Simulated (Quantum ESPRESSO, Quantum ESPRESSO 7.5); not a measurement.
# Pt(111) under a row of overlayers

Which overlayers raise and which lower the work function of Pt(111), and does electronegativity predict it?

Method: plane-wave DFT, PBE, GBRV ultrasoft pseudopotentials, in Quantum ESPRESSO 7.5.

**What experiment says.**

For Pt (clean (111) face), “Anisotropic work function of elemental crystals” (2019, arxiv:1902.07811) quotes earlier work: work function (clean (111) face) 5.91 eV.

## 1. The starting structure

The cell holds 5 atoms: 5 Pt. Its edges and angles: a = 2.772 Å, b = 2.772 Å, c = 25.053 Å, α = 90.0°, β = 90.0°, γ = 60.0°. It derives from Pt. Vacuum lies along c.

This is the clean slab. Each overlayer is one atom a surface cell, set on the top site and held there by symmetry.

## 2. Relaxation with pw.x, clean face, with nosym = False

A first try, with the settings that serve most slabs.

File clean.relax.try.in:

```
&control
  prefix = 'clean.relax'
  outdir = './out'
  pseudo_dir = './pseudo'
  nstep = 40
  forc_conv_thr = 0.001
  calculation = 'relax'
/
&system
  ibrav = 0
  nat = 5
  ntyp = 1
  ecutwfc = 40
  ecutrho = 200
  occupations = 'smearing'
  smearing = 'mv'
  degauss = 0.02
/
&electrons
  conv_thr = 1e-07
  mixing_beta = 0.4
  electron_maxstep = 120
  mixing_mode = 'local-TF'
/
&ions
/
ATOMIC_SPECIES
  Pt  195.0840  pt_pbe_v1.4.uspp.F.UPF
CELL_PARAMETERS angstrom
  2.77185858225127 0.00000000000000 0.00000000000000
  1.38592929112563 2.40049994792751 0.00000000000000
  0.00000000000000 0.00000000000000 25.05285222089334
ATOMIC_POSITIONS crystal
  Pt  0.666666666700 0.666666666700 0.319324918754 0 0 0
  Pt  0.000000000000 0.000000000000 0.409662459377 0 0 0
  Pt  0.333333333300 0.333333333300 0.500000000000 0 0 0
  Pt  0.666666666700 0.666666666700 0.590337540623
  Pt  0.000000000000 0.000000000000 0.680675081246
K_POINTS automatic
  12 12 1 0 0 0
```

Launch:

```console
$ OMP_NUM_THREADS=1 mpirun -n 8 pw.x -nk 8 -in clean.relax.try.in > clean.relax.try.out
```

What it wrote:

```text
Program PWSCF v.7.5 starts
[citation notice left out]

     Parallel version (MPI & OpenMP), running on       8 processor cores
     Number of MPI processes:                 8
     Threads/MPI process:                     1

     MPI processes distributed on     1 nodes
[...]
Current dimensions of program PWSCF are:
     Max number of different atomic species (ntypx) = 10
     Max number of k-points (npk) =  40000
     Max angular momentum in pseudopotentials (lmaxx) =  4
     Message from routine setup:
     using ibrav=0 with symmetry is DISCOURAGED, use correct ibrav instead

     K-points division:     npool     =       8
     Subspace diagonalization in iterative solution of the eigenvalue problem:
     a serial algorithm will be used

     G-vector sticks info
     --------------------
     sticks:   dense  smooth     PW     G-vecs:    dense   smooth      PW
     Sum         379     301     97                53811    38531    7129

     Using Slab Decomposition

     bravais-lattice index     =            0
     lattice parameter (alat)  =       5.2381  a.u.
     unit-cell volume          =    1124.9327 (a.u.)^3
     number of atoms/cell      =            5
     number of atomic types    =            1
     number of electrons       =        80.00
     number of Kohn-Sham states=           48
     kinetic-energy cutoff     =      40.0000  Ry
     charge density cutoff     =     200.0000  Ry
     scf convergence threshold =      1.0E-07
     mixing beta               =       0.4000
     number of iterations used =            8  local-TF  mixing
     energy convergence thresh.=      1.0E-04
     force convergence thresh. =      1.0E-03
     Exchange-correlation=  SLA  PW   PBX  PBC
                           (   1   4   3   4   0   0   0)
     nstep                     =           40

[...]
PseudoPot. # 1 for Pt read from file:
     ./pseudo/pt_pbe_v1.4.uspp.F.UPF
     Pseudo is Ultrasoft + core correction, Zval = 16.0
     Generated by new atomic code, or converted to UPF format
     Using radial grid of  985 points,  6 beta functions with:
                l(1) =   0
                l(2) =   0
                l(3) =   1
                l(4) =   1
                l(5) =   2
                l(6) =   2
     Q(r) pseudized with  8 coefficients,  rinner =    1.300   1.300   1.300
                                                       1.300   1.300

     atomic species   valence    mass     pseudopotential
     Pt               16.00   195.08400     Pt( 1.00)

     12 Sym. Ops., with inversion, found ( 6 have fractional translation)

   Cartesian axes

     site n.     atom                  positions (alat units)
         1        Pt     tau(   1) = (   1.0000000   0.5773503   2.8861501  )
[...]
total energy              =   -1053.31779132 Ry
     estimated scf accuracy    <       1.78426109 Ry

[...]
iteration # 13     ecut=    40.00 Ry     beta= 0.40
[...]
negative rho (up, down):  8.678E-01 0.000E+00

[...]
total energy              =   -1053.38272061 Ry
     estimated scf accuracy    <       0.00000022 Ry

     iteration # 14     ecut=    40.00 Ry     beta= 0.40
[...]
negative rho (up, down):  8.678E-01 0.000E+00

[...]
End of self-consistent calculation

          k = 0.0000 0.0000 0.0000 (  4751 PWs)   bands (ev):

   -45.9832 -45.7703 -45.6436 -45.6436 -45.6422 -45.5371 -45.5371 -45.5314
   -45.5314 -45.1397 -45.1397 -45.1396 -45.1396 -45.0298 -45.0288  -2.8108
    -1.7969  -0.7183  -0.0810  -0.0260   3.0677   3.1956   3.2883   3.2883
     3.3968   3.3968   3.5635   3.5635   3.6355   3.9756   3.9756   4.0082
     4.0082   4.6295   5.3898   5.3898   5.5814   5.5814   6.0608   6.0608
     6.7339   6.7339   6.8660   7.0587   7.0587   7.5477  11.9708  12.4330

[...]
the Fermi energy is     7.0710 ev

!    total energy              =   -1053.38272065 Ry
     estimated scf accuracy    <       0.00000003 Ry
     smearing contrib. (-TS)   =      -0.00186425 Ry
     internal energy E=F+TS    =   -1053.38085640 Ry

     The total energy is F=E-TS. E is the sum of the following terms:
     one-electron contribution =   -8304.63417270 Ry
     hartree contribution      =    4180.19101741 Ry
     xc contribution           =    -284.44572150 Ry
     ewald contribution        =    3355.50802038 Ry

     convergence has been achieved in  14 iterations

     negative rho (up, down):  8.678E-01 0.000E+00

     Forces acting on atoms (cartesian axes, Ry/au):

     atom    1 type  1   force =     0.00000000    0.00000000   -0.01963219
     atom    2 type  1   force =     0.00000000    0.00000000    0.01038885
     atom    3 type  1   force =     0.00000000   -0.00000000    0.00000000
     atom    4 type  1   force =     0.00000000    0.00000000   -0.01038885
     atom    5 type  1   force =     0.00000000   -0.00000000    0.01963219

     Total force =     0.022212     Total SCF correction =     0.000782

     BFGS Geometry Optimization
     Energy error            =      3.9E-04 Ry
     Gradient error          =      2.0E-02 Ry/Bohr

     number of scf cycles    =   1
     number of bfgs steps    =   0

     energy             new  =   -1053.3827206480 Ry

     new trust radius        =       0.0196321865 bohr
     new conv_thr            =       0.0000001000 Ry

ATOMIC_POSITIONS (crystal)
Pt               0.6666666667        0.6666666667        0.3193249188    0   0   0
Pt               0.0000000000        0.0000000000        0.4096624594    0   0   0
Pt               0.3333333333        0.3333333333        0.5000000000    0   0   0
Pt               0.6666666667        0.6666666667        0.5901181029
Pt               0.0000000000       -0.0000000000        0.6810897608

 %%%%%%%%%%%%%%%%%%%%%%%%%%%%%%%%%%%%%%%%%%%%%%%%%%%%%%%%%%%%%%%%%%%%%%%%%%%%%%
     Error in routine checkallsym (1):
     some of the original symmetry operations not satisfied
 %%%%%%%%%%%%%%%%%%%%%%%%%%%%%%%%%%%%%%%%%%%%%%%%%%%%%%%%%%%%%%%%%%%%%%%%%%%%%%

     stopping ...
[the rest left out]
```

Run time: 20 s. Hardware: 8 MPI ranks of Arm Neoverse V2, shared host; peak memory 0.81 GiB.

This try failed: “checkallsym (1): some of the original symmetry operations not satisfied”.

The message: “checkallsym (1): some of the original symmetry operations not satisfied”. The slab starts symmetric, and holding atoms on one side alone breaks that symmetry at the first step; without symmetry the check falls away, at the price of more k points.

(Part 1 of 13 ends here.)

[Logs are printed without paths, hosts, clocks, repeated set-up lines and the standing remarks that a program may print on its own settings, such as how far it seeks lower states.]

[Hosts, paths, dates, database ids (printed as entryN), source tags and the programs' standing remarks are cut or masked in the printed files.]

[Maps of the electrostatic potential energy from the unnamed code leave out the sawtooth potential of an applied field or a dipole correction, so their vacuum need not be flat; planar profiles and work functions include it.]
